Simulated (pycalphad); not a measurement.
Freezing of Mg-Cu-Al alloys with rising Al

All values are pycalphad results on the COST 507 light-alloy database (1999) (1 atm), not direct measurements. The database dates from 1999; later assessments differ in places, in temperatures and in the compounds included. Amounts are mole fractions of atoms.

Scheil-Gulliver runs (no diffusion in the solid, steps of 4 K) beside full equilibrium.

```csv
alloy,liquidus (K),"Scheil, half solid (K)","Scheil, 80 % solid (K)","Scheil, invariant end (K)",liquid left at that end,equilibrium solidus (K)
Mg-45.06Cu-0.6404Al (wt.%),810,at the invariant end,at the invariant end,754,0.57,754
Mg-45.03Cu-1.28Al (wt.%),851,at the invariant end,at the invariant end,754,0.62,754
Mg-45Cu-1.919Al (wt.%),?,at the invariant end,at the invariant end,754,?,754
Mg-44.97Cu-2.557Al (wt.%),898,at the invariant end,at the invariant end,754,0.68,754
Mg-44.92Cu-3.83Al (wt.%),927,at the invariant end,at the invariant end,754,0.73,754
```

**Question.** Complete the blanks.

**Answer.** 
- Mg-45Cu-1.919Al (wt.%), liquidus (K): 878
- Mg-45Cu-1.919Al (wt.%), liquid left at that end: 0.65
